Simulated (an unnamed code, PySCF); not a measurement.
Process, species as SMILES: Cl[Si](Br)(Br)Br -> Br[Si](Br)Br + Cl atom (the Cl-Si bond at the site shown breaks; other sites are not compared here)
Geometries: B3LYP-D3(BJ)/def2-TZVP minima from the unnamed code. Frequencies are from the unnamed code or PySCF.

Property: bond dissociation energy (0 K, with B3LYP-D3(BJ) harmonic zero-point energies), in eV. Valence correlation only, unless marked. Open shells are spin-unrestricted. No spin-orbit coupling. The frozen core is the preceding noble-gas configuration, with the filled d and f shells of earlier blocks. No relativistic terms. CBS(X,Y): correlation extrapolated as X^-3; Hartree-Fock from the larger set.

```tsv
level	program	bond dissociation energy (eV)	minus last row
HF/def2-SVPD	unnamed code	3.20	-1.43
BLYP/def2-TZVPD	unnamed code	3.97	-0.66
r2SCAN-D4/def2-TZVPD	unnamed code + dftd4	4.42	-0.21
PBE0/6-31G*	unnamed code	4.19	-0.44
CAM-B3LYP/def2-TZVPD	unnamed code	4.28	-0.35
MP2/CBS(def2-TZVPP,def2-QZVPP)	unnamed code	4.92	0.29
SCS-MP2/STO-3G	unnamed code	3.75	-0.88
CCSD/CBS(def2-TZVPP,def2-QZVPP)	unnamed code	4.51	-0.12
CCSD(T)/CBS(def2-TZVPP,def2-QZVPP)	unnamed code	4.64	0.01
CCSD(T)/CBS(def2-TZVPPD,def2-QZVPPD)	unnamed code	4.63	0.00
```
